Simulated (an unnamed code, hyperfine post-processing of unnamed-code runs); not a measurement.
# From spin density to shift: 7Li in Li2CrP2O7

A spin-polarised calculation (DFT, PBEsol+U, plane-wave PAW, default files (PAW set soft_2), collinear spin, scalar-relativistic; the unnamed code) with all Cr moments parallel (S = 2 each) puts a spin density ρ↑ − ρ↓ of 0.00255 e/Å³, counted along the moments, at one Li nucleus (1 Cr through links of 92° (2)). Take g = 2, spin-only moments and Θ = 0 K (a pure Curie law); γ/2π of 7Li is 16.5483 MHz/T.

**Task.** Find the contact field, the hyperfine constant and the contact shift at 330 K and 270 K, supposing that the crystal is a paramagnet with these local moments at both.

1. A spin density ρ_s carries a moment density μB ρ_s, and the contact field is B_c = (2μ₀/3) μB ρ_s. For 1 e/Å³ that is 7.769 T, so B_c = 0.01981 T.

2. With H = A S·I summed over the ions, A = γB_c/(2πS) = 16.5483 × 0.01981 / 2 = 0.164 MHz.

3. In a field B0 the paramagnet reaches only a fraction of saturation, M/M_sat = g μB (S + 1) B0 / [3 k_B (T − Θ)]. At 330 K this is 4.0710e-03 per tesla, or 1.91 % at 4.7 T.

4. The shift is that fraction of B_c over B0, so B0 drops out: δ = 0.01981 × 4.0710e-03 × 10⁶ = 81 ppm at 330 K.

5. At 270 K it scales by (330 − Θ)/(270 − Θ) = 1.222, to 99 ppm.

6. The sign says that the spin at the nucleus is parallel to the Cr moments, as where half-filled orbitals delocalise onto the site. Over this level and the 2 others of the session's ladder with the same moment and an open gap (any hybrids aside), the field runs from 0.0185 to 0.0300 T. Orbital and pseudocontact parts are not included.

Measured cost of this study's runs, whether or not they are used above (unnamed code, Li2CrP2O7, 24 atoms, cutoff 420 eV), all on 8 threads of Intel Xeon at 2.60GHz (Ice Lake), shared host:

| run | level | k-mesh | runs | wall time |
| --- | --- | --- | --- | --- |
| relaxation of atoms and fields at the nuclei | PBEsol+U, spin-polarised | 4×4×3 | 1 | 37 s |
| SCF and fields at the nuclei | PBEsol+U, spin-polarised | 5×5×3 | 3 | 15 to 27 s each |
| SCF and fields at the nuclei | PBEsol, spin-polarised | 5×5×3 | 1 | 15 s |
| SCF and fields at the nuclei (altered settings) | RPBE+U, spin-polarised | 5×5×3 | 1 | 38 s |

[Hosts, paths, dates, database ids (printed as entryN), source tags and the programs' standing remarks are cut or masked in the printed files.]
